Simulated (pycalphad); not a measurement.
**Phase fractions of Al-0.33Mg-0.9Mn (at.%)**

Source of the numbers: pycalphad with the COST 507 light-alloy database (1999); pressure 1 atm. The database dates from 1999; later assessments differ in places, in temperatures and in the compounds included. Phase fractions are per mole of atoms. Kinetics are ignored, which matters at the lower temperatures.

| T (°C) | liquid | fcc | AL6MN | AL12MN |
|---|---|---|---|---|
| 677 | 1.000 | - | - | - |
| 627 | - | 0.973 | 0.027 | - |
| 577 | - | 0.957 | 0.043 | - |
| 527 | - | 0.948 | 0.052 | - |
| 477 | - | ___ | - | ___ |
| 427 | - | 0.887 | - | 0.113 |
| 377 | - | 0.885 | - | 0.115 |
| 327 | - | 0.884 | - | 0.116 |
| 277 | - | 0.883 | - | 0.117 |
| 227 | - | 0.883 | - | 0.117 |
| 177 | - | 0.883 | - | 0.117 |
| 127 | - | 0.883 | - | 0.117 |
| 77 | - | 0.883 | - | 0.117 |

**Question.** What belongs in the gaps?

**Answer.** 
- 477, fcc: 0.892
- 477, AL12MN: 0.108

Database names, with the compositions (at.%) that they take in these runs: AL6MN: Al 86 Mn 14; AL12MN: Al 92 Mn 8.
